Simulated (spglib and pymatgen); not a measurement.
HfPd$_{3}$ in Pm-3m

Space group Pm-3m (No. 221); a = b = c = 3.979 Å, α = β = γ = 90.00°

```csv
atom,site,symmetry,x,y,z
Hf,1a,m-3m,0.0000,0.0000,0.0000
Pd,3c,4/mm.m,0.0000,0.5000,0.5000
```

**Question.** Generate every atomic position in the conventional cell.

**Answer.** 4 atoms, in fractional coordinates:

```tsv
atom	x	y	z
Hf	0.0000	0.0000	0.0000
Pd	0.0000	0.5000	0.5000
Pd	0.5000	0.0000	0.5000
Pd	0.5000	0.5000	0.0000
```

Coordinates from mp-1007656 of the Materials Project (computed, not measured). Analysis: spglib and pymatgen, 0.01 Å.
